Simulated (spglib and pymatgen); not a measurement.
Space group C2/m (No. 12); a = 14.041 Å, b = 4.235 Å, c = 10.364 Å, α = 90.00°, β = 119.47°, γ = 90.00°

```tsv
atom	site	symmetry	x	y	z
Tm	2c	2/m	0.5000	0.5000	0.5000
Tm	4i	m	0.4190	0.0000	0.0895
Tm	4i	m	0.1833	0.0000	0.2721
Te	4i	m	0.3919	0.0000	0.5908
Te	4i	m	0.3042	0.5000	0.1912
Se	2a	2/m	0.0000	0.0000	0.0000
```

Problem. Decompose the zone-centre vibrations into irreducible representations and say which are IR or Raman active.

Solution. Point group 2/m, 10 atoms in the primitive cell, 30 modes. Γ = 8Ag + 4Bg + 6Au + 12Bu. Acoustic: Au + 2Bu. IR active: 5Au + 10Bu. Raman active: 8Ag + 4Bg. Silent: none. (Labels as in phonopy's character tables, standard setting.)

The structure is the DFT-relaxed one (GGA, GGA+U or r2SCAN) of Materials Project entry mp-1216721. By spglib and pymatgen, symprec 0.01 Å.
